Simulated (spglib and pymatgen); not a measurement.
**CsNdO2 structure problem**

Consider the following.

```
CELL_PARAMETERS angstrom
      3.68182     0.00000     0.00000
     -1.84091     3.18855     0.00000
      0.00000     0.00000    13.79337
ATOMIC_POSITIONS crystal
  Cs 0.66667 0.33333 0.25000
  Cs 0.33333 0.66667 0.75000
  Nd 0.00000 0.00000 0.50000
  Nd 0.00000 0.00000 0.00000
  O  0.33333 0.66667 0.08543
  O  0.66667 0.33333 0.91457
  O  0.66667 0.33333 0.58543
  O  0.33333 0.66667 0.41457
```

**Question.** Determine the space group and list the independent atoms.

**Answer.** Hexagonal, point group 6/mmm, Pearson symbol hP8; the primitive cell holds 8 atoms. Sites, in one of the equivalent choices of origin:

Space group P6₃/mmc (No. 194); a = b = 3.6818 Å, c = 13.7934 Å, α = β = 90.00°, γ = 120.00°

```csv
atom,site,symmetry,x,y,z
Cs,2d,-6m2,0.6667,0.3333,0.2500
Nd,2a,-3m.,0.0000,0.0000,0.0000
O,4f,3m.,0.3333,0.6667,0.0854
```

Coordinates from mp-553308 of the Materials Project (computed, not measured). (spglib and pymatgen; tolerance 0.01 Å.)
